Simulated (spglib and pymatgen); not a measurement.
An unreduced description of a crystal follows.

```yaml
crystal:
  lattice:
    - [-0.23412, 5.41233, -10.81628]
    - [2.11987, 4.38105, 11.07486]
    - [4.78211, -0.79334, -4.82791]
  atoms:
    - { symbol: Co, position: [0.83421, 0.89694, 0.36069] }
    - { symbol: Co, position: [0.16754, 0.56361, 0.19403] }
    - { symbol: Ga, position: [0.82803, 0.39385, 0.84494] }
    - { symbol: Ga, position: [0.66445, 0.06670, 0.18136] }
    - { symbol: Ga, position: [0.17373, 0.06670, 0.67209] }
    - { symbol: Ga, position: [0.33730, 0.90313, 0.84494] }
    - { symbol: Ga, position: [0.33730, 0.39385, 0.33566] }
    - { symbol: Ga, position: [0.66445, 0.55742, 0.67209] }
    - { symbol: Ho, position: [0.67367, 0.05748, 0.61648] }
    - { symbol: Ho, position: [0.03670, 0.69445, 0.69062] }
    - { symbol: Ho, position: [0.32808, 0.40307, 0.80766] }
    - { symbol: Ho, position: [0.67367, 0.57586, 0.13487] }
    - { symbol: Ho, position: [0.57252, 0.76610, 0.72644] }
    - { symbol: Ho, position: [0.15529, 0.05748, 0.13487] }
    - { symbol: Ho, position: [0.42924, 0.69445, 0.29808] }
    - { symbol: Ho, position: [0.32808, 0.88469, 0.28928] }
    - { symbol: Ho, position: [0.50088, 0.23027, 0.24193] }
    - { symbol: Ho, position: [0.84647, 0.40307, 0.28928] }
    - { symbol: Ho, position: [0.03670, 0.30192, 0.29808] }
    - { symbol: Ho, position: [0.16754, 0.56361, 0.80833] }
    - { symbol: Ho, position: [0.83421, 0.89694, 0.97499] }
    - { symbol: Ho, position: [0.96506, 0.15863, 0.72644] }
    - { symbol: Ho, position: [0.96506, 0.76610, 0.33390] }
    - { symbol: Ho, position: [0.50088, 0.23027, 0.74193] }
```

Task: What is the symmetry of this crystal? Give space group, standard cell and sites.

Result: Hexagonal, point group 6mm, Pearson symbol hP24; the primitive cell holds 24 atoms. Sites, in one of the equivalent choices of origin:

Space group P6₃mc (No. 186); a = 9.9766 Å, b = 9.9766 Å, c = 6.8415 Å, α = 90.00°, β = 90.00°, γ = 120.00°

```
atom  site  symmetry       x       y       z
----  ----  --------  ------  ------  ------
Ho      6c       .m.  0.3456  0.1728  0.0085
Ho      2b       3m.  0.6667  0.3333  0.3289
Ho      6c       .m.  0.0716  0.5358  0.2083
Ho      2a       3m.  0.0000  0.0000  0.2286
Ga      6c       .m.  0.3271  0.1636  0.4620
Co      2b       3m.  0.3333  0.6667  0.4432
```

Structure: Materials Project mp-1191834, relaxed with DFT. (spglib and pymatgen; tolerance 0.01 Å.)
